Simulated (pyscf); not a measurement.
## Four-centre exchange: H₂N–SiH(NH₂)–I + H₂S → H₂N–SiH(NH₂)–SH + HI

Gas phase, singlet surface, charge 0. Bonds broken: Si1–I2, S10–H11. Bonds formed: Si1–S10, I2–H11. Single points on ωB97X-D3(BJ)/def2-SVP structures (PySCF, gas phase).

Transition state (Å):

```xyz
12

Si    -1.2139    -0.5144    -0.3962
I      0.1587     2.1512    -0.1485
N      0.3695    -1.0942    -0.1769
N     -2.0612     0.2866    -1.6281
H     -1.9933    -1.7885    -0.2855
H      1.1906    -0.5018    -0.2179
H      0.5420    -2.0936    -0.2137
H     -1.8330     1.2170    -1.9571
H     -2.8256    -0.1808    -2.1034
S     -2.0797     0.2272     1.7238
H     -1.4230     1.4268     1.5364
H     -1.0659    -0.3028     2.4381
```

One imaginary mode, 135i cm⁻¹; descent along it reached the two sides named, in the forms told below.

| bond | change | reactant side (Å) | saddle | product side |
|---|---|---|---|---|
| Si1–I2 | breaks | 2.458 | 3.0 | 4.2 |
| S10–H11 | breaks | 1.346 | 1.380 | 2.355 |
| Si1–S10 | forms | 3.9 | 2.407 | 2.174 |
| I2–H11 | forms | 3.3 | 2.422 | 1.635 |

Electronic energies relative to the separated reactants (kcal/mol):

```csv
level,barrier,reaction energy,reverse barrier
ωB97X-D3(BJ)/def2-TZVP,18.4,+8.6,9.8
PBE/def2-TZVP,16.4,+6.3,10.0
r²SCAN/def2-TZVP,17.4,+6.6,10.8
B3LYP-D3(BJ)/def2-TZVP,17.3,+6.8,10.6
PBE0-D3(BJ)/def2-TZVP,15.7,+7.0,8.7
M06-2X/def2-TZVP,19.1,+7.9,11.2
ωB97M-D3(BJ)/def2-TZVP,19.3,+6.2,13.2
HF/def2-TZVP,34.5,+7.7,26.7
```

With ωB97M-D3(BJ)/def2-TZVP energies and thermal terms (ideal gas, 1 atm, RRHO with modes under 100 cm⁻¹ raised to 100, one conformer, R ln 2 for chiral ones without a mode under 150 cm⁻¹), in kcal/mol:

```
T (K)   ΔH‡   ΔG‡    ΔH    ΔG
-----  ----  ----  ----  ----
298    20.3  32.2  +5.5  +6.4
600    20.4  44.3  +5.9  +7.1
900    20.9  56.1  +6.3  +7.6
1200   21.5  67.8  +6.7  +8.0
```

On the product side the descent ends in a complex, 4.1 kcal/mol under the separated species and 13.9 kcal/mol under the saddle at ωB97X-D3(BJ)/def2-TZVP. One saddle was located; it need not be the lowest between these sides. Elements past Kr carry the def2 core potentials, without spin-orbit coupling.
